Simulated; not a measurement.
C₂H₆BrFO₂Si (SMILES CCO[Si](O)(F)Br), singlet, geometry from GFN2-xTB; SC-NEVPT2/STO-3G, CASSCF(6,5).

Input for the program:
Input for the program:
```yaml
crystal:
  periodic: [false, false, false]
  atoms:
    - {symbol: C, position_ang: [-3.02799581, -1.46092694, 1.27050486]}
    - {symbol: C, position_ang: [-1.97227597, -0.37569746, 1.16364215]}
    - {symbol: O, position_ang: [-0.73427719, -0.96418090, 0.83136091]}
    - {symbol: Si, position_ang: [0.63781722, -0.28382992, 0.37974012]}
    - {symbol: O, position_ang: [1.71193196, -1.40372382, -0.00137796]}
    - {symbol: F, position_ang: [1.19574408, 0.65486949, 1.55301391]}
    - {symbol: Br, position_ang: [0.41795523, 0.99737860, -1.35557625]}
    - {symbol: H, position_ang: [-3.98366132, -1.01498084, 1.52956871]}
    - {symbol: H, position_ang: [-3.12383435, -1.98176378, 0.32125494]}
    - {symbol: H, position_ang: [-2.75048741, -2.18025828, 2.03683489]}
    - {symbol: H, position_ang: [-1.86310933, 0.15632922, 2.11483566]}
    - {symbol: H, position_ang: [-2.24620078, 0.35067591, 0.39009365]}
    - {symbol: H, position_ang: [1.82811450, -2.19547520, 0.51434833]}
basis:
  gaussian:
    orbitals: STO-3G
magnetization: {spin_polarized: false}
correlation: {method: sc_nevpt2, electrons: all, active_space: {window: {electrons: 6, orbitals: 5}}}
```

What the program printed (banner, timings and long lists left out):

```
Functional definition: HF
722 factors; integrals over basis functions are off by at most 3.2e-5 eV
mean field evaluation 1: about -85832.0366 eV, gradient 3.2e1 eV
mean field evaluation 2: about -85832.2724 eV, gradient 3.2e1 eV
mean field evaluation 4: about -85836.1630 eV, gradient 1.6e0 eV
mean field evaluation 8: about -85836.1747 eV, gradient 3.5e-2 eV
mean field -85836.17467595 eV, -3154.4212374923 hartree, gradient 1.3e-6 eV, S^2 0.000000; 0 other end points of the search recorded, 0 dependent functions left out
reference -85836.17467595 eV, -3154.4212374923 hartree; 46, 46 occupied and 12, 12 virtual orbitals, 722 factors
state -85837.20042298 eV, -3154.4589330004 hartree
state -85837.20042298 eV, -3154.4589330004 hartree; corrected -85842.31076463 eV, -3154.6467345921 hartree
state -85837.14799035 eV, -3154.4570061367 hartree
state -85837.14799035 eV, -3154.4570061367 hartree; corrected -85842.39006491 eV, -3154.6496488236 hartree
state -85837.14799035 eV, -3154.4570061367 hartree; corrected -85842.39006491 eV, -3154.6496488236 hartree
WARN: the results are in doubt because another end's mean lies 0.052 eV lower, and its corrected mean 0.079 eV higher
Total energy: -85842.39006491 eV, -3154.6496488236 hartree
In doubt: another end's mean lies 0.052 eV lower, and its corrected mean 0.079 eV higher
```
